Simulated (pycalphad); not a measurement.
Source of the numbers: pycalphad with the COST 507 light-alloy database (1999); pressure 1 atm. No gas phase is included, though pure Mg would boil below 1650 K. The data set is of 1999 and partly superseded. Diffusion is slow at the low end, where real alloys seldom reach equilibrium.

Question: How does the equilibrium phase assembly of Mg-10.34Al-14.61Cu (at.%) change on cooling from 1650 K to 350 K?

Answer: 
```csv
T (K),phases above,phases below
870.3,liquid,LAVES_C15 + liquid
801.4,LAVES_C15 + liquid,hcp + LAVES_C15 + liquid
801.3,hcp + LAVES_C15 + liquid,hcp + LAVES_C15
594.6,hcp + LAVES_C15,hcp + LAVES_C15 + LAVES_C36
```
Changes were sought between steps of 50 K, so a narrower field can be missed.

Database names, with the compositions (at.%) that they take in these runs: LAVES_C15: Cu 39-44 Mg 33 Al 23-27; LAVES_C36: Cu 36-38 Mg 33 Al 29-31.
